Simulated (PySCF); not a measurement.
C2H8GeSe, SMILES [GeH3][CH2]C[SeH] (GFN2-xTB optimised geometry):

```
12

Ge     0.752    -1.644     0.036
C      0.041     0.202     0.000
C     -1.469     0.202     0.000
Se    -2.246     2.027     0.000
H      0.277    -2.415    -1.152
H      2.246    -1.643     0.026
H      0.292    -2.369     1.258
H      0.418     0.711    -0.890
H      0.417     0.750     0.866
H     -1.871    -0.260     0.904
H     -1.878    -0.317    -0.869
H     -1.643     2.415    -1.257
```

Calculation: PBE/def2-TZVP (PySCF 2.14.0).

What are the frontier orbital energies and the dipole moment?

HOMO-2 -8.17 eV, HOMO-1 -7.04 eV, HOMO -5.37 eV, LUMO -0.92 eV, LUMO+1 -0.13 eV; dipole moment 1.04 D.

Meta-Löwdin charges at PBE/def2-TZVP: Ge1 0.30, C2 -0.38, C3 -0.27, Se4 -0.06, H5 -0.05, H6 -0.05, H7 -0.05, H8 0.12, H9 0.13, H10 0.13, H11 0.13, H12 0.06.
